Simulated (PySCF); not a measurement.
Gas-phase reaction: 4 C2F6 + C4H8 (cis-2-butene) = 4 CH2CF2 + 4 CF4

Energies from PySCF, thermal terms from the rigid-rotor harmonic-oscillator model, ideal gas at 1 bar. S°(298 K) at PBE0/def2-TZVP differs from the NASA 1993 table for C4H8 (cis-2-butene) (-6 J/mol/K); whether the harmonic model or the table's entry is off was not settled. † marks an energy on the PBE0/def2-TZVP geometry and frequencies; other levels use their own. MP2 freezes the core. All species are closed-shell singlets. B3LYP is the form with VWN-RPA correlation. MP2 isn't extrapolated to the basis-set limit; its ΔH°(298 K) is 269.5 kJ in def2-SVP and 252.4 kJ in def2-TZVPP. The harmonic model lacks anharmonicity and excited electronic states, which grow with temperature; levels with a mode under 35 cm⁻¹ are left out. Internal rotation in C2F6, C4H8 (cis-2-butene) is treated as a harmonic vibration of one conformer, which makes the entropy rough.

| level | ΔE electronic, kJ | ΔH°(298 K), kJ | ΔS°(298 K), J/K | ΔG°(1600 K), kJ |
|---|---|---|---|---|
| B3LYP/def2-TZVP† | 193 | 168 | 482 | -556 |
| HF/def2-TZVP† | 206 | 182 | 482 | -543 |
| M06-2X/def2-TZVP† | 267 | 242 | 482 | -483 |
| MP2/def2-TZVPP† | 277 | 252 | 482 | -472 |
| PBE/def2-TZVP† | 226 | 202 | 482 | -523 |
| PBE0/def2-SVP† | 298 | 273 | 482 | -451 |
| PBE0/def2-TZVP | 259 | 234 | 482 | -491 |
| LDA/def2-TZVP† | 349 | 324 | 482 | -400 |
| ωB97M-V/def2-TZVP† | 276 | 252 | 482 | -473 |
ΔH° is lowest at B3LYP/def2-TZVP† and highest at LDA/def2-TZVP†. No reference value is set beside these.
